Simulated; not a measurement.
Worked example: self-consistent single point of Mg6MnSi (Amm2, 8 atoms in the cell) in the unnamed code.

Level of theory: LDA (PW92), default PAW files made with PBE (plane waves; the unnamed code).

The change in words: lattice scaled by 0.985. Reference geometry:
```xyz
8
Lattice="4.8844 0.0000 0.0000 0.0000 3.0629 5.3354 0.0000 -3.0629 5.3354" Properties=species:S:1:pos:R:3 pbc="T T T"
Mg     2.4422     1.5253     4.4444
Mg     2.4422    -1.5253     4.4444
Mg     0.0000     1.5485     6.2547
Mg     0.0000    -1.5485     6.2547
Mg     0.0000     0.0000     3.5027
Mg     0.0000     0.0000     8.8547
Mn     2.4422     0.0000     1.7952
Si     2.4422     0.0000     7.1325
```
Moments meant for the start (each program seeds them in its own way; μB, in the order of the atoms Mg Mg Mg Mg Mg Mg Mn Si): 0.0 0.0 0.0 0.0 0.0 0.0 4.0 0.0.

Reference input (self-consistent single point, DFT, LDA (PW92), plane waves, default PAW files made with PBE): basis.ecutwfc = 420 eV; kpoints.mp_grid.grid = 5 4 4; hamiltonian.xc = lda; hamiltonian.pseudopotentials = {kind: paw} (the program's default PAW files); magnetization.spin_polarized = true; scf.occupations.method = cold; scf.occupations.width = 0.1 eV. This run's input differs from it in these lines:

```diff
@@ -3,5 +3,5 @@
   lattice:
-    - [4.884364, 0.000000, 0.000000]
-    - [0.000000, 3.062906, 5.335415]
-    - [0.000000, -3.062906, 5.335415]
+    - [4.811099, 0.000000, 0.000000]
+    - [0.000000, 3.016962, 5.255384]
+    - [0.000000, -3.016962, 5.255384]
   atoms:
```

Output (repeated stretches shortened):

```
SCF iter   1: F=—  HF=-15857.691034 eV  |F-HF|=—  |Δ(HF+E_count)|=         —  Δρ=1.98e-2 (↑9.02e-3 ↓1.98e-2)  dr2=2.51e0  dr2_m=7.85e-2  M=3.388 μB ∫|m|=4.018 μB  β_m=0.30  ethr=3.10e-3  ⟨swp⟩=9.3  Hψ=8636  notcnv=0
Mixer restart at iter 1: flushing history
all-band conjugate gradients solve this SCF's bands
preconditioner: auto → Kerker (q_TF=auto, 2.445 Å⁻¹)
spin=Collinear: Kerker preconditioning applied to the charge; magnetization (m = ρ↑ − ρ↓) channel mixes plain (no charge-response kernel on spin).
   [... lines left out ...]
SCF iter  14: F=—  HF=-15858.179991 eV  |F-HF|=—  |Δ(HF+E_count)|=   1.44e-6  S|Δr|=    0.00e0  Δρ=6.01e-6 (↑6.01e-6 ↓4.76e-6)  dr2=1.91e-7  dr2_m=2.54e-8  M=3.339 μB ∫|m|=4.104 μB  β_m=0.83  ethr=3.61e-9  ⟨swp⟩=2.0  Hψ=2424  notcnv=0  defer=137
SCF iter  15: F=-15858.179990 eV  HF=-15858.179991 eV  |F-HF|=4.07e-8  |Δ(HF+E_count)|=   4.14e-8  S|Δr|=    0.00e0  Δρ=3.96e-6 (↑3.96e-6 ↓1.41e-6)  dr2=4.83e-8  dr2_m=3.25e-9  M=3.339 μB ∫|m|=4.104 μB  ethr=1.27e-10  ⟨swp⟩=10.6  Hψ=8326  notcnv=0
SCF 1 converged in 15 iterations: F = -15858.179990 eV  dr2 = 4.83e-8
Stability not checked (fill_not_monotonic)
Magnetization: 3.3393 μB (41.1696 up, 37.8304 down)
Absolute magnetization: 4.1046 μB (∫|ρ↑−ρ↓|, with the PAW one-centre terms)
Spin contamination: 0.4261 ħ² per cell (⟨S²⟩ above its minimum at these occupations)
Per-site moments (μB) at R_I (Å): [(-0.04292112712143812, 1.2308982164884028), (-0.04292112712143831, 1.2308982164884028), (-0.01929229838420221, 1.2167203198124112), (-0.019292298384201746, 1.2167203198124112), (-0.02995369305790799, [...]
Free energy (F): -15858.179990 eV
Internal energy: -15858.183619 eV  (E = F + TS)
   [... lines left out ...]
Fermi energy:    7.436501 eV
   [... lines left out ...]
  atom   8  Si     0.00000000     0.00000000     0.04118839
--- Stress (GPa, compression-positive) ---
       -2.008314      -0.000000      -0.000000
       -0.000000      -1.806554      -0.000000
       -0.000000      -0.000000      -2.277859
  P = ⅓ Tr σ = -2.0309 GPa (-20.309 kbar)
  The stress holds the Pulay correction. Without it, at fixed plane waves, as pw.x and ABINIT print it: P = -2.0428 GPa
```

The run converged in 15 iterations. Against the reference run the free energy drops by 16.6 meV/atom, the pressure goes from -3.89 to -2.03 GPa, the largest force moves little (0.103 to 0.101 eV/Å) and the size of the net moment stays at 0.42 μB/atom.

The starting cell comes from a database of computed structures (which also holds hypothetical and non-ambient phases and stackings), without a prior relaxation at this level. Its lattice was rescaled by a random factor within 2.5 % of one. For this run, on top of that: lattice scaled by 0.985. With one magnetic atom in the cell only a parallel order is possible. The unnamed code's pressure includes its estimate of the finite-basis (Pulay) stress.

Keys are those of the unnamed code.
